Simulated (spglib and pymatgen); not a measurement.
HoCuP₂: one structure

HoCuP$_{2}$: tetragonal, a = 3.6950 Å, b = 3.6950 Å, c = 9.7035 Å, α = 90.00°, β = 90.00°, γ = 90.00°.

**Question.** Compute d for (-1 3 3) and (2 -1 0) and their interplanar angle.

**Answer.** d(-1 3 3) = 1.099 Å, d(2 -1 0) = 1.652 Å, angle between normals 131.7°; both lie in the zone [3 6 -5].

**Question.** Give the spacings of the planes (1 1 -2) and (3 -1 2) and the angle between them.

**Answer.** d(1 1 -2) = 2.300 Å, d(3 -1 2) = 1.136 Å, angle between normals 74.2°; both lie in the zone [0 -2 -1].

**Question.** Compute d for (2 -2 1) and (133) and their interplanar angle.

**Answer.** d(2 -2 1) = 1.295 Å, d(133) = 1.099 Å, angle between normals 111.8°; both lie in the zone [-9 -5 8].

Structure: Materials Project mp-30195, relaxed with DFT. Analysis: spglib and pymatgen, 0.01 Å.
